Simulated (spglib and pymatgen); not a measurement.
## Dy4Ge6Ir7: a form to analyse

Dy$_{4}$Ge$_{6}$Ir$_{7}$: cubic, a = 8.3529 Å, b = 8.3529 Å, c = 8.3529 Å, α = 90.00°, β = 90.00°, γ = 90.00°.

Give the spacings of the planes (3 -1 2) and (233) and the angle between them.

d(3 -1 2) = 2.232 Å, d(233) = 1.781 Å, angle between normals 59.1°; both lie in the zone [-9 -5 11].

Compute d for (132) and (1 3 -2) and their interplanar angle.

d(132) = 2.232 Å, d(1 3 -2) = 2.232 Å, angle between normals 64.6°; both lie in the zone [-3 1 0].

Compute d for (121) and (3 1 -1) and their interplanar angle.

d(121) = 3.410 Å, d(3 1 -1) = 2.518 Å, angle between normals 60.5°; both lie in the zone [-3 4 -5].

Coordinates from mp-1105803 of the Materials Project (computed, not measured). By spglib and pymatgen, symprec 0.01 Å.
